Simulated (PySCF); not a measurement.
disilene anion (H₄Si₂), SMILES [SiH2]=[SiH2] (connectivity only; charge and spin as stated), charge -1, multiplicity 2.

Geometry: PBE-D3(BJ)/def2-TZVPD. The spin state was assumed, not searched.

The numbers are results of PBE-D3(BJ)/def2-TZVPD run with PySCF, not measurements.

Frequencies are harmonic and unscaled.

```tsv
mode	ν (cm⁻¹)	IR (km/mol)	moving atoms (share of kinetic energy)
1	191	3.6	H 97 %
2	324	21.5	H 93 %
3	401	0.0	Si 93 %
4	437	8.8	H 100 %
5	637	0.0	H 86 %, Si 14 %
6	649	0.0	H 91 %, Si 9 %
7	882	0.0	H 96 %
8	892	178.7	H 96 %
9	1939	573.1	H 97 %
10	1946	0.0	H 96 %
11	1948	0.0	H 97 %
12	1961	559.8	H 96 %
```
